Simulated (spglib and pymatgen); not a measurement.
CeSn₃ structure problem

An unreduced description of a crystal follows.

```
CELL_PARAMETERS angstrom
      0.00000     0.00000    -4.72154
     -4.72154    -4.72154     4.72154
      0.00000     4.72154     4.72154
ATOMIC_POSITIONS crystal
  Ce 0.26023 0.53967 0.58074
  Sn 0.26023 0.53967 0.08074
  Sn 0.76023 0.03967 0.08074
  Sn 0.76023 0.03967 0.58074
```

### Question
What is the symmetry of this crystal? Give space group, standard cell and sites.

### Answer
Cubic, point group m-3m, Pearson symbol cP4, Cu3Au type structure; the primitive cell holds 4 atoms. Sites, in one of the equivalent choices of origin:

Space group Pm-3m (No. 221); a = 4.7215 Å, b = 4.7215 Å, c = 4.7215 Å, α = 90.00°, β = 90.00°, γ = 90.00°

| atom | site | symmetry | x | y | z |
|---|---|---|---|---|---|
| Ce | 1a | m-3m | 0.0000 | 0.0000 | 0.0000 |
| Sn | 3c | 4/mm.m | 0.0000 | 0.5000 | 0.5000 |

The structure is the DFT-relaxed one (GGA, GGA+U or r2SCAN) of Materials Project entry mp-1911. (spglib and pymatgen; tolerance 0.01 Å.)
